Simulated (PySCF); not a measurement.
Gas-phase reaction: i-Si₄H₁₀ = c-Si₃H₆ + SiH₄

Energies from PySCF, thermal terms from the rigid-rotor harmonic-oscillator model, ideal gas at 1 bar. † marks an energy on the PBE0/def2-TZVP geometry and frequencies; other levels use their own. CCSD(T) freezes the core. 6-31G* has spherical d functions here. All species are closed-shell singlets. B3LYP is the form with VWN-RPA correlation. c-Si₃H₆: computed as isolated molecules; such fragments, hydroxides, amides, oligomers or adducts are transient or little studied in the gas. CCSD(T) isn't extrapolated to the basis-set limit. The harmonic model lacks anharmonicity and excited electronic states, which grow with temperature; levels with a mode under 35 cm⁻¹ are left out. Internal rotation in i-Si₄H₁₀ is treated as a harmonic vibration of one conformer, which makes the entropy rough.

ΔH° and ΔS° at 298 K: B3LYP/def2-TZVP† 136 kJ, 103 J/K; BLYP/def2-TZVP† 128 kJ, 103 J/K; CCSD(T)/def2-SVP† 147 kJ, 103 J/K; HF/6-31G* 154 kJ, 97 J/K.

### Question
With the heat capacities included, give log10 K (1 bar) at 600, 800, 1200, 1400, 2000 K from B3LYP/def2-TZVP†, BLYP/def2-TZVP†, CCSD(T)/def2-SVP†, HF/6-31G*.

### Answer
```csv
T (K),B3LYP/def2-TZVP†,BLYP/def2-TZVP†,CCSD(T)/def2-SVP†,HF/6-31G*
600,-6.6,-5.8,-7.5,-8.4
800,-3.7,-3.1,-4.4,-5.2
1200,-0.9,-0.5,-1.4,-2.0
1400,-0.2,0.2,-0.6,-1.2
2000,1.1,1.4,0.9,0.3
```
